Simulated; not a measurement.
Habitual settings against a tight run: Nb2Pd (P1, 3 atoms in the cell)

Self-consistent single point.

```
CELL_PARAMETERS angstrom
      0.00000     2.14539     6.53793
      1.81814     0.00000     6.53793
      1.81814     2.14539     0.00000
ATOMIC_POSITIONS crystal
  Nb 0.30183 0.36390 0.63623
  Nb 0.69418 0.62780 0.36059
  Pd 0.00399 0.00829 0.00318
```

Method of the run: LDA (PW92), harder PAW files (source: dft) made with PBE (plane waves).

Base settings: basis.ecutwfc = 52.2 Ry; kpoints.mp_grid.grid = 8 8 8; kpoints.mp_grid.shift = 0.5 0.5 0.5; hamiltonian.xc = lda; hamiltonian.pseudopotentials = {kind: paw, source: dft}; scf.occupations.method = methfessel_paxton; scf.occupations.width = 0.0073 Ry.

Tight run (finer mesh or higher cutoff; not a proven limit): basis.ecutwfc: 52.2 Ry → 72.8 Ry; kpoints.mp_grid.grid: 8 8 8 → 11 11 11; scf.convergence.dr2_threshold: default (1e-07 eV) → 1e-09 eV. It gave Fermi level (on the code's own zero) 18.18 eV; pressure -9.54 GPa; largest force (vector length) 0.879 eV/Å.

Quick runs, as changes from the base:
- A: the base itself
- B: basis.ecutwfc: 52.2 Ry → 26.1 Ry
- C: basis.ecutwfc: 52.2 Ry → 31.2 Ry; kpoints.mp_grid.grid: 8 8 8 → 3 3 3; scf.convergence.dr2_threshold: default (1e-07 eV) → 0.001 eV
- D: basis.ecutwfc: 52.2 Ry → 31.2 Ry; kpoints.mp_grid.grid: 8 8 8 → 1 1 1; scf.occupations.method: methfessel_paxton → gaussian; scf.occupations.width: 0.0073 Ry → 0.0147 Ry
- E: basis.ecutwfc: 52.2 Ry → 26.1 Ry; kpoints.mp_grid.grid: 8 8 8 → 2 2 2; scf.occupations.width: 0.0073 Ry → 0.02 Ry
- F: basis.ecutwfc: 52.2 Ry → 36.4 Ry; hamiltonian.xc: lda → pbesol; scf.occupations.method: methfessel_paxton → fermi_dirac; scf.occupations.width: 0.0073 Ry → 0.0367 Ry; scf.convergence.dr2_threshold: default (1e-07 eV) → 0.0001 eV [PBEsol]

Energies are extrapolated to zero smearing width, which holds to low order in the width alone.

Dashes: time of C, D, E, under 30 s; energy of F, another energy zero.

† marks runs with another functional, U, potentials or spin treatment: their distance from the tight run is not a convergence error alone.

The count of work is k-points × plane waves × bands × iterations; it is no time. Core times come from one kind of shared machine and are given to one figure; runs under 30 s give none.

Pressures in the table are the program's without its Pulay estimate, at a fixed set of plane waves; the tight run's value above holds the estimate.

The starting cell comes from a database of computed structures (which also holds hypothetical and non-ambient phases and stackings), without a prior relaxation at this level. Its atoms were displaced at random from the sites of space group no. 69. Spin polarisation is off. In the base run, with a pressure of about -9 GPa the cell is away from its equilibrium volume at this level.

| run | energy less tight (meV/atom) | pressure less tight (GPa) | largest miss in a force vector (eV/Å) | count of work / tight | core time / tight (rough) |
|---|---|---|---|---|---|
| A | -0.3 | 0.05 | 0.015 | 0.21 | 0.2 |
| B | 1315.4 | -69.64 | 0.056 | 0.076 | 0.10 |
| C | 226.5 | -16.70 | 0.359 | 0.0043 | – |
| D | 1548.9 | -12.96 | 3.654 | 0.00046 | – |
| E | 1321.8 | -67.83 | 0.934 | 0.0015 | – |
| F† | – | 5.95 | 0.176 | 0.11 | 0.2 |

Among the runs at the tight run's level, the energy misses run from 0.3 to 1548.9 meV/atom.

Keys are those of the program.
